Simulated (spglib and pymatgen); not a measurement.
Simulated powder pattern, Cu Kα, λ = 1.54184 Å (kinematic, ideal powder, no thermal factors, no anomalous dispersion; the 14 strongest lines at most, above 1 %, up to 2θ = 90°):

```json
[
 {"2θ (°)": "22.50", "I/Imax (%)": "33"},
 {"2θ (°)": "23.18", "I/Imax (%)": "26"},
 {"2θ (°)": "23.23", "I/Imax (%)": "32"},
 {"2θ (°)": "28.44", "I/Imax (%)": "100"},
 {"2θ (°)": "28.58", "I/Imax (%)": "29"},
 {"2θ (°)": "29.17", "I/Imax (%)": "24"},
 {"2θ (°)": "32.23", "I/Imax (%)": "81"},
 {"2θ (°)": "32.36", "I/Imax (%)": "37"},
 {"2θ (°)": "32.53", "I/Imax (%)": "71"},
 {"2θ (°)": "32.57", "I/Imax (%)": "36"},
 {"2θ (°)": "42.60", "I/Imax (%)": "30"},
 {"2θ (°)": "43.46", "I/Imax (%)": "25"},
 {"2θ (°)": "45.85", "I/Imax (%)": "42"},
 {"2θ (°)": "62.46", "I/Imax (%)": "27"}
]
```

To which candidate does the pattern belong?
A) RbTlBr3, Fm-3m (No. 225), a = b = c = 11.8007 Å, α = β = γ = 90.00°
B) TlPdPb, Fmmm (No. 69), a = 5.9542 Å, b = 9.4631 Å, c = 9.8783 Å, α = β = γ = 90.00°
C) RbTlBr3, Cm (No. 8), a = 8.2529 Å, b = 8.2540 Å, c = 5.8330 Å, α = γ = 90.00°, β = 90.05°
D) Tl3PbBr5, P4₁ (No. 76), a = b = 8.8343 Å, c = 15.5012 Å, α = β = γ = 90.00°

D, Tl3PbBr5, P4₁ (No. 76), a = b = 8.8343 Å, c = 15.5012 Å, α = β = γ = 90.00°

Other candidates: RbTlBr3, DFT-relaxed, Materials Project mp-998391; TlPdPb, DFT-relaxed, Materials Project mp-1216566; RbTlBr3, DFT-relaxed, Materials Project mp-1114101.

Coordinates from mp-570753 of the Materials Project (computed, not measured). Worked out with spglib and pymatgen to 0.01 Å.
